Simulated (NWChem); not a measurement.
```csv
,SMILES,formula,geometry optimised at
A,I[Te]O[SiH3],SiH3TeOI,PBE0/def2-SVP
B,C[NH][AlH2],CH6AlN,PBE0/def2-SVP
C,[SeH][Te][SeH],H2TeSe2,PBE0/def2-SVP
D,C[O][Mg][CH3],C2H6MgO,PBE0/def2-SVP
```

Q: Rank by vertical ionisation energy (ΔSCF), lowest first, as NWChem gives it at PBE/def2-SVP; def2 core potentials past Kr. Flexible species stand in one conformer each, which need not be the lowest.

A: A (7.97 eV), C (8.41 eV), D (8.64 eV), B (8.95 eV)
